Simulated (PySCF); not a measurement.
Gas-phase reaction: 4 HI + 2 Si → SiHI₃ + SiH₃I

Method: PySCF energies plus ideal-gas RRHO corrections (1 bar). The comparison is the NASA 1993 polynomial table, which mixes measured and estimated data. † marks an energy on the PBE0/def2-TZVP geometry and frequencies. MP2 and CCSD(T) freeze the core. Open shells (unrestricted): Si (multiplicity 3); the rest are closed-shell singlets. Spin-orbit splitting is ignored; it lowers the true energy and changes the entropy of Si. I: scalar-relativistic def2 core potential, no spin-orbit coupling. MP2 isn't extrapolated to the basis-set limit. CCSD(T) isn't extrapolated to the basis-set limit. The table's entry may be an old estimate for SiHI₃, SiH₃I (not checked at source).

```
level                ΔH°(298 K), kJ
-------------------  --------------
table                       -1082.0
BLYP/def2-TZVP†                   …
CCSD(T)/def2-TZVPP†         -1049.9
M06-2X/def2-TZVP†                 …
MP2/def2-TZVPP†                   …
PBE0/def2-SVP†              -1081.7
r2SCAN/def2-TZVP†           -1131.0
```

Fill in the missing entries.


- BLYP/def2-TZVP†, ΔH°(298 K), kJ: -1005.6
- M06-2X/def2-TZVP†, ΔH°(298 K), kJ: -1137.3
- MP2/def2-TZVPP†, ΔH°(298 K), kJ: -1126.7
